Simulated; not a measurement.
## Rb2HfI5Cl (vacancy-ordered double perovskite-derived) (I4mm): excitons and absorption by GW and BSE

Aim: the lowest excitons of Rb2HfI5Cl (vacancy-ordered double perovskite-derived) (I4mm), their binding, and the absorption edge.

Main program and level: unnamed code; G0W0 and the Bethe-Salpeter equation on PBEsol, plane waves, PAW.

### Step 1. Starting point

It takes space group I4mm (No. 107, tetragonal). Conventional cell: a = 7.899 Å, b = 7.899 Å, c = 10.556 Å, α = 90.00°, β = 90.00°, γ = 90.00°. Nearest to Rb lie 10 I at 3.83 to 3.95 Å and 2 Cl at 3.95 Å. Nearest to Hf lie 1 Cl at 2.39 Å and 5 I at 2.80 to 2.82 Å. Nearest to I lie 1 Hf at 2.82 Å and 4 Rb at 3.83 to 3.85 Å. Nearest to I lie 1 Hf at 2.80 Å and 4 Rb at 3.95 Å. Cl has 1 Hf at 2.39 Å and 4 Rb at 3.95 Å nearest. It derives from Rb2HfCl6. Farther neighbours and most contacts between anions are not listed.

Coordinates:

```cif
data_structure
_symmetry_space_group_name_H-M 'P 1'
_symmetry_Int_Tables_number 1
_cell_length_a 7.6848
_cell_length_b 7.6848
_cell_length_c 7.6848
_cell_angle_alpha 118.144
_cell_angle_beta 118.144
_cell_angle_gamma 93.246
_cell_volume 329.34
loop_
_atom_site_label
_atom_site_type_symbol
_atom_site_fract_x
_atom_site_fract_y
_atom_site_fract_z
_atom_site_occupancy
Rb1 Rb 0.24795 0.74795 0.50000 1
Rb2 Rb 0.74795 0.24795 0.50000 1
Hf3 Hf 0.98969 0.98969 0.00000 1
I4 I 0.25113 0.25113 0.50413 1
I5 I 0.25517 0.25517 0.00000 1
Cl6 Cl 0.76296 0.76296 0.00000 1
I7 I 0.74701 0.74701 0.49587 1
I8 I 0.74701 0.25113 0.00000 1
I9 I 0.25113 0.74701 0.00000 1
```

The structure was relaxed with PBEsol-D3(BJ). The runs that relaxed it are not among those shown. Spin-orbit coupling is left out unless a step names it.

### Step 2. The shift of the conduction bands

G0W0 replaces the xc potential by the self-energy, built once from these orbitals. Only a window of levels is corrected, while the sums run over the empty bands that the input names. This step takes PAW set soft_1 files.

This step: G0W0 on PBEsol, plane waves, PAW; PAW set soft_1.

Input file input.yaml:

```yaml
crystal:
  lattice:
    - [-3.949688742, 3.949688742, 5.2778662716]
    - [3.949688742, -3.949688742, 5.2778662716]
    - [3.949688742, 3.949688742, -5.2778662716]
  atoms:
    - { symbol: Rb, position: [0.2479507791, 0.7479507791, 0.5] }
    - { symbol: Rb, position: [0.7479507791, 0.2479507791, 0.5] }
    - { symbol: Hf, position: [-0.0103122176, -0.0103122176, 0.0] }
    - { symbol: I, position: [0.2511345674, 0.2511345674, 0.5041286758] }
    - { symbol: I, position: [0.2551706778, 0.2551706778, 0.0] }
    - { symbol: Cl, position: [0.7629590636, 0.7629590636, 0.0] }
    - { symbol: I, position: [0.7470058916, 0.7470058916, 0.4958713242] }
    - { symbol: I, position: [0.7470058916, 0.2511345674, 0.0] }
    - { symbol: I, position: [0.2511345674, 0.7470058916, 0.0] }
kpoints:
  mp_grid: { grid: [4, 4, 4] }
hamiltonian:
  xc: pbesol
  pseudopotentials: { kind: paw, paw: { folder: soft_1 }, xc_functional: pbe }
scf:
  occupations: { method: fixed }
gw:
  n_empty_bands: 1657
  ecut_chi: 170.0
  qp_bands: [v3, c3]
  qp_kpoints: band_edges
  screening: { model: contour_deformation }
```

Command:

```
> dft run input.yaml --threads 3 --pin off --max-ram 92160MiB --backend cuda --events-out ev --progress --plain --runs-dir out --devices 1 --max-vram 13GiB
```

Numbers of over 12 decimals in the logs are rounded to 6 here.

What it wrote:

```text
GPUs: using 1 of 1 available (devices: 1).
Engine: dft, x86_64-unknown-linux-gnu
Pseudopotentials: kind: paw
Pseudopotential: Rb, paw, valence charge 9, recommended cutoff 420 eV (normal), soft_1/Rb.paw
Pseudopotential: Hf, paw, valence charge 26, recommended cutoff 420 eV (normal), soft_1/Hf.paw
Pseudopotential: I, paw, valence charge 17, recommended cutoff 420 eV (normal), soft_1/I.paw
Pseudopotential: Cl, paw, valence charge 7, recommended cutoff 420 eV (normal), soft_1/Cl.paw
Functional definition: PBEsol
  exchange = pbesol_x
  correlation = pbesol_c
device memory: the entry about to start is reckoned to put 4.9 GiB on a device that reports 37.4 GiB free (of which the cap on the GPU budget leaves the run 13.0 GiB)
GPU FFT provider: cuFFT
GPU libraries: cuBLAS 13.8.2, cuFFT 12.4.0, cuSOLVER 12.3.4
Crystal: 9 atoms, lattice volume = 329.340 Å³
Basis set: ecut = 420 eV, 6461 PW (Γ)
Bands: 82, of which v1, the nominal top of the filled ones, is band 68 counted from 1 (67 counted from 0)
Symmetry: 8 space group operations
Space group: I4mm (ITA 107), of the structure as read, at distance tolerance 6.9e-5 Å
k-points: 13 of 64 (time reversal used)
Non-local potential: Rb, projectors of the file, l = 0: 3, l = 1: 2, l = 2: 2
Non-local potential: Hf, projectors of the file, l = 0: 3, l = 1: 2, l = 2: 2, l = 3: 3
Non-local potential: I, projectors of the file, l = 0: 2, l = 1: 2, l = 2: 2, l = 3: 1
Non-local potential: Cl, projectors of the file, l = 0: 2, l = 1: 2, l = 2: 1
PAW form: soft (Blöchl's): semilocal exchange-correlation on the pseudo side does not see the compensation charge
[...]
k-point 12: bands = [... 64 lower, 4.3238, 5.1322, 5.1322, 5.6431, 7.5868, 8.5999, 8.5999, 9.4258, ... 10 higher]
--- G₀W₀: contour deformation, 7 samples at zero and on the imaginary axis and 2 off it, 64 q-points, 1657 empty bands' worth ---
  eigenvalues of the whole cell's RPA ε∞ on this k-mesh (on a slab, of 1 + 4πα/V) = 4.2829, 4.6548, 4.6548; static W/v taken at q = 0 is 0.220884
  bands read: the sum over 1725 bands ends inside a degenerate multiplet in 2 slots, whose members it reads at an even weight; the widest, k=8: bands 1725 to 1726 (counted from 1) at 1/2 each
  gw.qp_kpoints: band_edges: 13 of 13 stored k-points solved, in 1 pass; an edge of the gap read off the rows below is read off those points alone
    ik  band        ε_KS         Σx   Σc(E_QP)       V_xc       Z   E_QP_lin       E_QP  E_QP is
     0    66      5.7026   -17.7520     1.4828   -15.2004  0.7689     4.6045     4.6338  root
     0    67      5.9006   -17.8261     1.4232   -15.3682  0.7697     4.8388     4.8659  root
     0    68      5.9006   -17.8261     1.4232   -15.3682  0.7697     4.8388     4.8659  root
     0    69      7.5717    -9.5953    -4.4213   -14.5706  0.7612     8.1327     8.1258  root
     0    70      7.8211    -9.9195    -4.4802   -14.9983  0.7593     8.4279     8.4195  root
     0    71      7.8211    -9.9195    -4.4802   -14.9983  0.7593     8.4279     8.4195  root
     1    66      5.1533   -17.4444     1.6157   -14.7817  0.7612     4.0715     4.1064  root
     1    67      5.2421   -17.6068     1.6174   -14.9424  0.7622     4.1616     4.1951  root
[...]
12    68      5.6431   -17.6189     1.4970   -15.0548  0.7683     4.5462     4.5760  root
    12    69      7.5868    -9.6339    -4.5461   -14.7518  0.7587     8.1662     8.1586  root
    12    70      8.5999   -11.2263    -4.9277   -16.7670  0.7347     9.2254     9.2129  root
    12    71      8.5999   -11.2263    -4.9277   -16.7670  0.7347     9.2254     9.2129  root
[key lines of the parts left out:]
SCF converged after 13 iterations
Free energy (F): -60267.260523 eV
Fermi energy:    5.900550 eV
```

The job ended after 5.9 min (1 × NVIDIA H100 80GB HBM3 (shared by 6 runs) with 3 threads of AMD EPYC 7R13 (Zen 3), shared host; peak memory 10 GiB; 9.7 min of CPU time).

Reading the cycles: dr2 is the Hartree energy of the density residual (eV), the measure of convergence; HF is the Harris–Foulkes estimate of the energy, which meets the free energy F at convergence.

Numbers from this step:

```yaml
bands_summed: 1725
rpa_eps_infinity_on_this_mesh_eigenvalues: 4.283, 4.655, 4.655
plane_waves_in_the_screening_matrix: 1695
q_points_in_the_mesh: 64
g0w0_gap_on_the_mesh: 3.260 eV
k_of_the_valence_top: 0, 0, 0
k_of_the_conduction_bottom: 0, 0, 0
starting_gap_on_the_mesh: 1.671 eV
z_at_the_valence_top: 0.7697
z_at_the_conduction_bottom: 0.7612
least_direct_g0w0_gap_on_the_computed_points: 3.260 eV
```

The gap on the mesh goes from 1.67 eV to 3.26 eV, a correction of +1.59 eV. Between the two edge states, bare exchange in place of the xc potential would open the gap by 7.43 eV, and correlation takes back 5.84 eV.

The least gap on the mesh changes by +1.589 eV; this is taken as a rigid shift (scissors) of the empty bands in the next step.

### Step 3. Excitons and spectrum

Light makes an electron and a hole together. The Bethe-Salpeter equation adds their screened attraction and their exchange, in a window of bands around the gap. The screening is rebuilt for this mesh, statically, with 535 empty bands and 150 eV, which need not match the G0W0 run that gave the shift.

This step: Bethe-Salpeter equation with static RPA screening on PBEsol, plane waves, PAW; PAW set soft_1.

input.yaml: that of step 2 with these lines changed.

```diff
@@ -23,6 +23,14 @@
 gw:
-  n_empty_bands: 1657
-  ecut_chi: 170.0
-  qp_bands: [v3, c3]
-  qp_kpoints: band_edges
-  screening: { model: contour_deformation }
+  n_empty_bands: 535
+  ecut_chi: 150
+  qp_bands: [v1, c1]
+  qp_kpoints: []
+  bse:
+    transition_bands: [v17, c7]
+    qp_source: scissors
+    spin: both
+    broadening: 0.1
+    e_max: 8
+    de: 0.05
+    n_excitons: 12
+    scissors: 1.589
```

What it wrote:

```text
GPUs: using 1 of 1 available (devices: 1).
[...]
GPU FFT provider: cuFFT
GPU libraries: cuBLAS 13.8.2, cuFFT 12.4.0, cuSOLVER 12.3.4
Crystal: 9 atoms, lattice volume = 329.340 Å³
Basis set: ecut = 420 eV, 6461 PW (Γ)
Bands: 82, of which v1, the nominal top of the filled ones, is band 68 counted from 1 (67 counted from 0)
Symmetry: 8 space group operations
[...]
k-points: 13 of 64 (time reversal used)
[...]
GPU buffer pool allocated for 157464 grid points (all kernels)
[...]
SCF iter   1: F=—  HF=-60289.617735 eV  |F-HF|=—  |Δ(HF+E_count)|=         —  Δρ=1.34e-1  dr2=2.19e2  ethr=3.10e-3  ⟨swp⟩=4.2  Hψ=3444  notcnv=0  defer=144
[...]
SCF iter  13: F=-60267.260523 eV  HF=-60267.260523 eV  |F-HF|=1.82e-10  |Δ(HF+E_count)|=   1.30e-8  Δρ=1.89e-6  dr2=1.80e-8  ethr=7.35e-11  ⟨swp⟩=16.9  Hψ=6301  notcnv=0
SCF 1 converged in 13 iterations: F = -60267.260523 eV  dr2 = 1.80e-8
[...]
NSCF: frozen V_eff on 13 k-points
[...]
G₀W₀ screening: q 1/13
[... further progress lines ...]
BSE kernel: spin channel 1/2
BSE solve: spin channel 1/2
BSE kernel: spin channel 2/2
BSE solve: spin channel 2/2
[...]
SCF converged after 13 iterations
Free energy (F): -60267.260523 eV
[...]
Internal energy: -60267.260523 eV  (E = F + TS)
E sigma→0 (E₀):  -60267.260523 eV
Fermi energy:    5.900550 eV
[...]
--- Band table (eV; the first three rows and the last of 13) ---
  k-point 0: bands = [... 64 lower, 5.3714, 5.7026, 5.9006, 5.9006, 7.5717, 7.8211, 7.8211, 9.1854, ... 10 higher]
  k-point 1: bands = [... 64 lower, 5.1371, 5.1533, 5.2421, 5.8589, 7.8260, 8.0304, 8.2416, 9.8405, ... 10 higher]
  k-point 2: bands = [... 64 lower, 4.3838, 4.5466, 5.0836, 5.8291, 7.8370, 8.4146, 8.5982, 9.4087, ... 10 higher]
  k-point 12: bands = [... 64 lower, 4.3238, 5.1322, 5.1322, 5.6431, 7.5868, 8.5999, 8.5999, 9.4258, ... 10 higher]
--- G₀W₀: static screening alone, 64 q-points, 535 empty bands' worth ---
[...]
no quasiparticle row is asked (gw.qp_kpoints: []): no self-energy is formed
--- BSE, the full Hamiltonian: transition bands 52..75 (1-based), QP source scissors Δ = 1.5890 eV, η = 0.1000 eV ---
  direct gap over the transition bands E_g = 3.2602 eV
  independent-particle ε₂ (isotropic): the first peak in photon energy that reaches 0.5 of the largest value on the photon grid stands at 4.0000 eV
  singlet: D = 7650 transitions (at most N_k N_v N_c = 64·17·8), matrices of 117.07 MB by symmetry, their asymmetry as assembled 8.88e-13
    solver: dense (7650 poles)
    ε₂ (isotropic): the first peak in photon energy that reaches 0.5 of the largest value on the photon grid stands at 3.4000 eV
    lowest excitons Ω (binding E_g − Ω): Ω1 = 2.8626 eV (0.3976 eV) Ω2 = 2.8626 eV (0.3976 eV) Ω3 = 2.9213 eV (0.3388 eV)
  triplet (exchange-off; dark — its exciton energies are the physical product): D = 7650 transitions (at most N_k N_v N_c = 64·17·8), matrices of 117.07 MB by symmetry, their asymmetry as assembled 8.88e-13
    solver: dense (7650 poles)
[...]
```

Wall time 87 s (1 × NVIDIA H100 80GB HBM3 (shared by 6 runs) with 3 threads); peak memory 5.7 GiB; 3.1 min of CPU time.

This step gave:

```yaml
rpa_eps_infinity_on_this_mesh_eigenvalues: 4.283, 4.655, 4.655
lowest_singlet_exciton: 2.863 eV
binding_of_the_lowest_state_below_the_direct_gap: 0.3976 eV
first_strong_exciton_over_a_fiftieth_of_the_strongest_listed: 2.863 eV
direct_gap_of_the_transition_levels: 3.260 eV
transitions_in_the_window: 7650
lowest_triplet_exciton: 2.814 eV
triplet_binding: 0.4457 eV
```

The binding is 1.2 times the screened Coulomb term of one mesh cell (0.33 eV), so it is not shown settled.

The lowest singlet stands at 2.863 eV, 0.398 eV under the least direct gap on its mesh.

Singlet. Exciton lines, with heights relative to the strongest:

| position (eV) | lines merged | label | weight, relative |
| --- | --- | --- | --- |
| 2.863 | 2 | binding 0.398 eV | 12 |
| 2.921 | 1 | binding 0.339 eV | 0.0 |
| 3.000 | 1 | binding 0.261 eV | 0.0 |
| 3.038 | 1 | binding 0.222 eV | 100 |
| 3.089 | 1 | binding 0.172 eV | 0.0 |
| 3.103 | 1 | binding 0.157 eV | 0.0 |
| 3.130 | 2 | binding 0.130 eV | 8.0 |
| 3.202 | 1 | binding 0.058 eV | 0.0 |
| 3.209 | 1 | binding 0.051 eV | 0.0 |
| 3.235 | 1 | binding 0.025 eV | 0.0 |

Labels count from the least direct gap. A state built on deeper or higher bands can be bound though it lies near or above that gap.

The ε₂ has structure finer than the step of the table below, so its rows give means over 0.25 eV, whole bins alone (the curve runs from 0 to 8 eV). Peaks (eV: height): BSE xx=yy 3.400: 10.8, 6.000: 4.28, 7.450: 3.82; BSE zz 3.050: 6.82, 4.200: 2.47, 7.100: 2.84; no interaction, no local fields xx=yy 4.150: 7.84, 4.950: 3.90, 7.950: 3.77; no interaction, no local fields zz 3.550: 2.54, 3.950: 5.70, 5.250: 2.81, 7.400: 2.69.

Lorentzian half-width 0.1 eV; transition window only. Limits: finite bands, cutoff and mesh; no spin-orbit coupling; exciton not shown settled in the k mesh. The ε₂ by photon energy; means over each step:

| photon energy (eV) | BSE xx=yy | BSE zz | no interaction, no local fields xx=yy | no interaction, no local fields zz |
| --- | --- | --- | --- | --- |
| 0.25 | 0.00540 | 0.00461 | 0.00375 | 0.00313 |
| 0.50 | 0.0111 | 0.00952 | 0.00763 | 0.00638 |
| 0.75 | 0.0175 | 0.0151 | 0.0118 | 0.00990 |
| 1.00 | 0.0250 | 0.0217 | 0.0165 | 0.0138 |
| 1.25 | 0.0343 | 0.0303 | 0.0218 | 0.0184 |
| 1.50 | 0.0467 | 0.0420 | 0.0283 | 0.0240 |
| 1.75 | 0.0641 | 0.0596 | 0.0363 | 0.0311 |
| 2.00 | 0.0910 | 0.0888 | 0.0467 | 0.0406 |
| 2.25 | 0.137 | 0.146 | 0.0610 | 0.0541 |
| 2.50 | 0.237 | 0.291 | 0.0817 | 0.0748 |
| 2.75 | 0.604 | 0.956 | 0.115 | 0.111 |
| 3.00 | 1.31 | 4.73 | 0.176 | 0.188 |
| 3.25 | 5.83 | 2.16 | 0.318 | 0.458 |
| 3.50 | 6.90 | 1.94 | 0.704 | 1.86 |
| 3.75 | 2.53 | 1.32 | 2.40 | 2.28 |
| 4.00 | 1.88 | 1.55 | 6.38 | 4.50 |
| 4.25 | 1.50 | 2.25 | 6.17 | 2.87 |
| 4.50 | 0.917 | 2.11 | 2.80 | 1.97 |
| 4.75 | 0.644 | 1.48 | 2.76 | 1.77 |
| 5.00 | 0.614 | 0.990 | 3.43 | 2.20 |
| 5.25 | 0.994 | 0.921 | 2.17 | 2.70 |
| 5.50 | 1.36 | 0.957 | 1.68 | 2.54 |
| 5.75 | 2.09 | 1.31 | 1.36 | 2.23 |
| 6.00 | 3.93 | 1.59 | 1.16 | 1.63 |
| 6.25 | 3.41 | 1.34 | 1.85 | 1.69 |
| 6.50 | 2.48 | 1.85 | 2.67 | 1.39 |
| 6.75 | 2.82 | 2.37 | 3.08 | 1.26 |
| 7.00 | 3.17 | 2.44 | 3.04 | 1.58 |
| 7.25 | 3.19 | 2.60 | 2.85 | 2.32 |
| 7.50 | 3.39 | 2.22 | 3.07 | 2.48 |
| 7.75 | 2.53 | 1.60 | 2.91 | 1.96 |

### Step 4. What came out

| Property | Result |
| --- | --- |
| direct gap of the transition levels | 3.260 eV |
| lowest singlet exciton | 2.863 eV (not shown settled in the k mesh) |
| binding of the lowest state below the direct gap | 0.398 eV (not shown settled in the k mesh) |
| first strong exciton (over a fiftieth of the strongest listed) | 2.863 eV (not shown settled in the k mesh) |
| lowest triplet exciton | 2.814 eV (not shown settled in the k mesh) |
| BSE settings | 4×4×4 mesh, bands v17 to c7, scissors 1.589 eV, screening to 150 eV, broadening 0.1 eV |
| known limits | not at the basis limit; no spin-orbit coupling |

**Reading.** The lowest singlet lies at 2.863 eV, 0.398 eV below the direct gap of 3.260 eV and is weakly allowed. The lowest triplet lies 48 meV below the lowest singlet; electron-hole exchange lifts the singlet. Averaged over the axes and within the window, the tallest peak of ε₂ lies at 4.2 eV without the electron-hole interaction and at 3.4 eV with it (not always the same feature), and its height goes from 6.4 to 7.8; the share of the area under ε₂ that lies below the direct gap goes from 2 % (broadening alone) to 12 %. One cell of this mesh carries a screened Coulomb term of about 0.33 eV (Madelung constant of a cube times e² over ε∞ and the supercell's size, a rough estimate for this lattice), and the binding is 1.2 times that, so this mesh alone does not show it settled. A rigid shift treats all transitions alike. In the G0W0 table the openings from the upper filled bands to the empty bands at the same k run from +1.58 to +1.73 eV (median +1.64), where the shift is +1.59 eV, so peaks stand off by such differences. Screening is static and electronic alone, with no phonons, and the spectrum holds only transitions inside the band window. The many-body steps are scalar-relativistic: spin-orbit coupling is not in them.

[Paths, hosts, dates, memory and timing lines, banners, echoed tables and standing remarks are left out of the program output.]

[Logs are printed without paths, hosts, clocks, repeated set-up lines and the standing remarks that a program may print on its own settings, such as how far it seeks lower states.]

[Runs of the session that timed out or met a known fault of the program may be left out.]

[Cells called generated may have been cut or substituted from an entry of the Crystallography Open Database or the Materials Project.]

[Hosts, paths, dates, database ids (printed as entryN), source tags and the programs' standing remarks are cut or masked in the printed files.]
